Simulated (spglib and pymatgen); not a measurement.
```
CELL_PARAMETERS angstrom
      2.52767    -4.33230     0.00000
      2.52767     4.33230     0.00000
     -1.66121     0.00000     4.83253
ATOMIC_POSITIONS crystal
  Li 0.66122 0.33878 0.50000
  Li 0.33878 0.66122 0.50000
  Li 0.00000 0.00000 0.50000
  Li 0.50000 0.50000 0.00000
  Ru 0.16323 0.83677 0.00000
  Ru 0.83677 0.16323 0.00000
  O  0.75886 0.75886 0.75658
  O  0.24114 0.24114 0.24342
  O  0.42043 0.07659 0.76494
  O  0.57957 0.92341 0.23506
  O  0.92341 0.57957 0.23506
  O  0.07659 0.42043 0.76494
```

Q: Write the same structure as an XYZ file.

A: 
```xyz
12
Lattice="2.5277 -4.3323 0.0000 2.5277 4.3323 0.0000 -1.6612 0.0000 4.8325" Properties=species:S:1:pos:R:3 pbc="T T T"
Li     1.6971    -1.3969     2.4163
Li     1.6971     1.3969     2.4163
Li    -0.8306     0.0000     2.4163
Li     2.5277     0.0000     0.0000
Ru     2.5277     2.9180     0.0000
Ru     2.5277    -2.9180     0.0000
O      2.5795     0.0000     3.6562
O      0.8147     0.0000     1.1763
O     -0.0144    -1.4896     3.6966
O      3.4086     1.4896     1.1359
O      3.4086    -1.4896     1.1359
O     -0.0144     1.4896     3.6966
```

The structure is the DFT-relaxed one (GGA, GGA+U or r2SCAN) of Materials Project entry mp-4630. Worked out with spglib and pymatgen to 0.01 Å.
